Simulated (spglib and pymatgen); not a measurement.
**TiTl5F9 structure problem**

The cell below is in an arbitrary setting: basis, origin, orientation and order of atoms are not standard.

```xyz
30
Lattice="7.7770 0.0000 0.0000 0.0000 10.9441 0.0000 0.0000 10.9441 6.6851" Properties=species:S:1:pos:R:3 pbc="T T T"
F      7.5399    19.5365     5.6622
F      6.1953     7.4630     3.6640
F      1.1193    17.2810     6.0519
F      3.6514     4.0112     0.2219
F      6.1836    12.8595     2.7094
F      1.1076     0.7893     0.3215
F      3.6514     9.9353     2.6659
F      6.1953     0.7893     0.3215
F      7.5399     3.0492     0.7186
F      3.6514     6.8808     1.8330
F      3.6514    12.3156     5.1755
F      7.5399    16.1472     4.0611
F      3.6514    20.2052     6.0085
F      6.1836    17.2810     6.0519
F      3.6514    15.1852     3.5644
F      1.1076     7.4630     3.6640
F      7.5399    10.6040     2.3197
F      1.1193    12.8595     2.7094
Ti     7.5399    12.3014     1.5228
Ti     7.5399    17.8391     4.8653
Tl     5.4705    10.4956     4.5538
Tl     3.6514    12.3517     1.3169
Tl     1.8145    14.1805     5.1247
Tl     3.6514    17.7888     4.6594
Tl     1.8324    10.4956     4.5538
Tl     1.8145     5.0159     1.7822
Tl     5.4884     5.0159     1.7822
Tl     5.4705     8.7008     1.2113
Tl     1.8324     8.7008     1.2113
Tl     5.4884    14.1805     5.1247
```

What is the symmetry of this crystal? Give space group, standard cell and sites.

Orthorhombic, point group mm2, Pearson symbol oP30; the primitive cell holds 30 atoms. Sites, in one of the equivalent choices of origin:

Space group Pmc2₁ (No. 26); a = 7.777 Å, b = 10.944 Å, c = 6.685 Å, α = 90.00°, β = 90.00°, γ = 90.00°

| atom | site | symmetry | x | y | z |
|---|---|---|---|---|---|
| Ti | 2a | m.. | 0.0000 | 0.2470 | 0.9992 |
| Tl | 4c | 1 | 0.2638 | 0.5813 | 0.0380 |
| Tl | 2b | m.. | 0.5000 | 0.7484 | 0.4684 |
| Tl | 4c | 1 | 0.2661 | 0.0820 | 0.4526 |
| F | 2a | m.. | 0.0000 | 0.0919 | 0.1184 |
| F | 4c | 1 | 0.1744 | 0.2980 | 0.1767 |
| F | 2b | m.. | 0.5000 | 0.0308 | 0.1702 |
| F | 2b | m.. | 0.5000 | 0.5105 | 0.3046 |
| F | 4c | 1 | 0.1729 | 0.1951 | 0.8195 |
| F | 2a | m.. | 0.0000 | 0.5984 | 0.3789 |
| F | 2b | m.. | 0.5000 | 0.2483 | 0.5456 |

Coordinates from mp-1101020 of the Materials Project (computed, not measured). Worked out with spglib and pymatgen to 0.01 Å.
